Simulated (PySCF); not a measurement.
Gas-phase reaction: SiF₂(OH)₂ + 4 SiH₂ ⇌ SiO₂ + 2 SiHF + 2 SiH₄

Computed with PySCF and rigid-rotor harmonic-oscillator thermochemistry at 1 bar. † marks an energy on the PBE0/def2-TZVP geometry and frequencies. MP2 and CCSD(T) freeze the core. All species are closed-shell singlets. B3LYP is the form with VWN-RPA correlation. SiF₂(OH)₂, SiHF: computed as isolated molecules; such fragments, hydroxides, amides, oligomers or adducts are transient or little studied in the gas. MP2 isn't extrapolated to the basis-set limit. CCSD(T) isn't extrapolated to the basis-set limit. Warning, large T1 diagnostic: SiO₂ (CCSD(T)/def2-TZVPP†).

MP2/def2-TZVPP† gives ΔH°(298 K) = -165 kJ.

Task: What do ωB97M-V/def2-TZVP†, B3LYP/def2-TZVP†, CCSD(T)/def2-TZVPP† give?

Result: ωB97M-V/def2-TZVP†: -116 kJ; B3LYP/def2-TZVP†: -146 kJ; CCSD(T)/def2-TZVPP†: -108 kJ. For scale, ΔH°(298 K) is -165 kJ at this level, -116 kJ at ωB97M-V/def2-TZVP†, and runs from -492 to -21 kJ over the 20 levels computed.
